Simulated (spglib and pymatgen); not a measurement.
Li₈CoO₆ in P6₃cm

Space group P6₃cm (No. 185); a = b = 5.4569 Å, c = 10.6741 Å, α = β = 90.00°, γ = 120.00°

```tsv
atom	site	symmetry	x	y	z
Li	6c	..m	0.3111	0.3111	0.7678
Li	6c	..m	0.3892	0.3892	0.1278
Li	4b	3..	0.3333	0.6667	0.4057
Co	2a	3.m	0.0000	0.0000	0.4957
O	6c	..m	0.3131	0.3131	0.9490
O	4b	3..	0.3333	0.6667	0.2166
O	2a	3.m	0.0000	0.0000	0.1679
```

Q: Expand the sites to the full conventional cell.

A: 30 atoms, in fractional coordinates:

```
atom       x       y       z
----  ------  ------  ------
Li    0.0000  0.3111  0.2678
Li    0.0000  0.6889  0.7678
Li    0.3111  0.0000  0.2678
Li    0.3111  0.3111  0.7678
Li    0.6889  0.0000  0.7678
Li    0.6889  0.6889  0.2678
Li    0.0000  0.3892  0.6278
Li    0.0000  0.6108  0.1278
Li    0.3892  0.0000  0.6278
Li    0.3892  0.3892  0.1278
Li    0.6108  0.0000  0.1278
Li    0.6108  0.6108  0.6278
Li    0.3333  0.6667  0.4057
Li    0.3333  0.6667  0.9057
Li    0.6667  0.3333  0.4057
Li    0.6667  0.3333  0.9057
Co    0.0000  0.0000  0.4957
Co    0.0000  0.0000  0.9957
O     0.0000  0.3131  0.4490
O     0.0000  0.6869  0.9490
O     0.3131  0.0000  0.4490
O     0.3131  0.3131  0.9490
O     0.6869  0.0000  0.9490
O     0.6869  0.6869  0.4490
O     0.3333  0.6667  0.2166
O     0.3333  0.6667  0.7166
O     0.6667  0.3333  0.2166
O     0.6667  0.3333  0.7166
O     0.0000  0.0000  0.1679
O     0.0000  0.0000  0.6679
```

Coordinates from mp-27920 of the Materials Project (computed, not measured). Worked out with spglib and pymatgen to 0.01 Å.
